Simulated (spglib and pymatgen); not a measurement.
Space group Im-3m (No. 229); a = 7.2498 Å, b = 7.2498 Å, c = 7.2498 Å, α = 90.00°, β = 90.00°, γ = 90.00°

| atom | site | symmetry | x | y | z |
|---|---|---|---|---|---|
| Na | 2a | m-3m | 0.0000 | 0.0000 | 0.0000 |
| Na | 8c | .-3m | 0.2500 | 0.2500 | 0.2500 |
| C | 6b | 4/mm.m | 0.0000 | 0.0000 | 0.5000 |
| N | 12e | 4m.m | 0.0000 | 0.0000 | 0.3291 |

Question: Compute the powder pattern for neutron radiation (λ = 1.5401 Å).

Answer: Simulated powder pattern, neutron, λ = 1.5401 Å (kinematic, ideal powder, no thermal factors, coherent scattering alone; the 30 strongest lines at most, above 1 %, up to 2θ = 90°):

```tsv
2θ (°)	I/Imax (%)	hkl
24.53	50	(200)
30.16	100	(211)
34.97	52	(220)
39.25	41	(310)
43.18	8.4	(222)
46.84	1.1	(321)
50.28	48	(400)
53.57	83	(330)+(411)
56.72	3.4	(420)
59.76	18	(332)
62.71	3.0	(422)
71.15	55	(521)
73.86	20	(440)
76.54	28	(433)+(530)
79.18	29	(600)+(442)
81.80	1.6	(532)+(611)
84.41	86	(620)
87.00	38	(541)
```

The structure is the DFT-relaxed one (GGA, GGA+U or r2SCAN) of Materials Project entry mp-724972. By spglib and pymatgen, symprec 0.01 Å.
